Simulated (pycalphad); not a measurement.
Source of the numbers: pycalphad with the COST 507 light-alloy database (1999); pressure 1 atm. No gas phase is included, though pure Zn would boil below 1177 °C. The data set is of 1999 and partly superseded. Kinetics are ignored, which matters at the lower temperatures.

Cr-90.8Zn (at.%): equilibrium cooling sequence

| T (°C) | phases above | phases below |
|---|---|---|
| 1023.8 | LIQUID | BCC_A2 + LIQUID |
| 489 ± 1 | BCC_A2 + LIQUID | BCC_A2 + CRZN13 |

Changes were sought between steps of 25 K, so a narrower field can be missed.

Database names, with the compositions (at.%) that they take in these runs: CRZN13: Zn 93 Cr 7. BCC_A2 is bcc.
